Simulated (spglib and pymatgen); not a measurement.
## Ca(SiNi)₂ in I4/mmm

Space group I4/mmm (No. 139); a = b = 3.9624 Å, c = 9.6400 Å, α = β = γ = 90.00°

| atom | site | symmetry | x | y | z |
|---|---|---|---|---|---|
| Ca | 2a | 4/mmm | 0.0000 | 0.0000 | 0.0000 |
| Si | 4e | 4mm | 0.0000 | 0.0000 | 0.3693 |
| Ni | 4d | -4m2 | 0.0000 | 0.5000 | 0.2500 |

The cell is strained by -2 % along [111]; perpendicular directions and fractional coordinates are kept.

Question: Which space group has the crystal after this change?

Answer: Monoclinic, point group 2/m (order 4, from 16), Pearson symbol mS10. (No energy is implied.) Sites in one of the equivalent settings:

Space group C2/m (No. 12); a = 5.576 Å, b = 5.604 Å, c = 5.464 Å, α = 90.00°, β = 119.67°, γ = 90.00°

```json
[
 {"atom": "Ca", "site": "2a", "symmetry": "2/m", "x": "0.0000", "y": "0.0000", "z": "0.0000"},
 {"atom": "Si", "site": "4i", "symmetry": "m", "x": "0.1307", "y": "0.5000", "z": "0.2614"},
 {"atom": "Ni", "site": "4h", "symmetry": "2", "x": "0.5000", "y": "0.2500", "z": "0.5000"}
]
```

Coordinates from mp-5292 of the Materials Project (computed, not measured). (spglib and pymatgen; tolerance 0.01 Å.)
